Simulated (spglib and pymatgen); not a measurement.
Space group Cmcm (No. 63); a = 4.0423 Å, b = 10.0711 Å, c = 13.0324 Å, α = β = γ = 90.00°

| atom | site | symmetry | x | y | z |
|---|---|---|---|---|---|
| Tb | 8f | m.. | 0.0000 | 0.2078 | 0.6046 |
| Tb | 4c | m2m | 0.0000 | 0.5071 | 0.2500 |
| Ga | 4b | 2/m.. | 0.0000 | 0.5000 | 0.0000 |
| Co | 8f | m.. | 0.0000 | 0.0845 | 0.0934 |
| Co | 4c | m2m | 0.0000 | 0.2076 | 0.2500 |

**Question.** Expand the sites to the full conventional cell.

**Answer.** 28 atoms, in fractional coordinates:

```csv
atom,x,y,z
Tb,0.0000,0.2078,0.6046
Tb,0.0000,0.2078,0.8954
Tb,0.0000,0.7922,0.1046
Tb,0.0000,0.7922,0.3954
Tb,0.5000,0.2922,0.1046
Tb,0.5000,0.2922,0.3954
Tb,0.5000,0.7078,0.6046
Tb,0.5000,0.7078,0.8954
Tb,0.0000,0.4929,0.7500
Tb,0.0000,0.5071,0.2500
Tb,0.5000,0.0071,0.2500
Tb,0.5000,0.9929,0.7500
Ga,0.0000,0.5000,0.0000
Ga,0.0000,0.5000,0.5000
Ga,0.5000,0.0000,0.0000
Ga,0.5000,0.0000,0.5000
Co,0.0000,0.0845,0.0934
Co,0.0000,0.0845,0.4066
Co,0.0000,0.9155,0.5934
Co,0.0000,0.9155,0.9066
Co,0.5000,0.4155,0.5934
Co,0.5000,0.4155,0.9066
Co,0.5000,0.5845,0.0934
Co,0.5000,0.5845,0.4066
Co,0.0000,0.2076,0.2500
Co,0.0000,0.7924,0.7500
Co,0.5000,0.2924,0.7500
Co,0.5000,0.7076,0.2500
```

Structure: Materials Project mp-1104279, relaxed with DFT. By spglib and pymatgen, symprec 0.01 Å.
